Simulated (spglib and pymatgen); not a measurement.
Simulated powder pattern, Cu Kα, λ = 1.54184 Å (kinematic, ideal powder, no thermal factors, no anomalous dispersion; the 14 strongest lines at most, above 1 %, up to 2θ = 90°):

| 2θ (°) | I/Imax (%) |
|---|---|
| 22.76 | 7.6 |
| 26.90 | 43 |
| 35.52 | 100 |
| 46.50 | 10 |
| 47.52 | 29 |
| 53.31 | 5.0 |
| 54.54 | 13 |
| 55.45 | 6.0 |
| 60.71 | 21 |
| 68.67 | 19 |
| 75.19 | 4.9 |
| 79.01 | 9.9 |
| 80.53 | 19 |
| 88.51 | 5.0 |

Q: To which candidate does the pattern belong?
(A) ErHSe, P-6m2 (No. 187), a = b = 3.7871 Å, c = 3.8673 Å, α = β = 90.00°, γ = 120.00°
(B) DyHSe, P-6m2 (No. 187), a = b = 3.8269 Å, c = 3.9063 Å, α = β = 90.00°, γ = 120.00°
(C) GdHSe, P-6m2 (No. 187), a = b = 3.8865 Å, c = 3.9507 Å, α = β = 90.00°, γ = 120.00°

A: B, DyHSe, P-6m2 (No. 187), a = b = 3.8269 Å, c = 3.9063 Å, α = β = 90.00°, γ = 120.00°

Other candidates: GdHSe, DFT-relaxed, Materials Project mp-1207092; ErHSe, DFT-relaxed, Materials Project mp-1206742.

Coordinates from mp-1207186 of the Materials Project (computed, not measured). By spglib and pymatgen, symprec 0.01 Å.
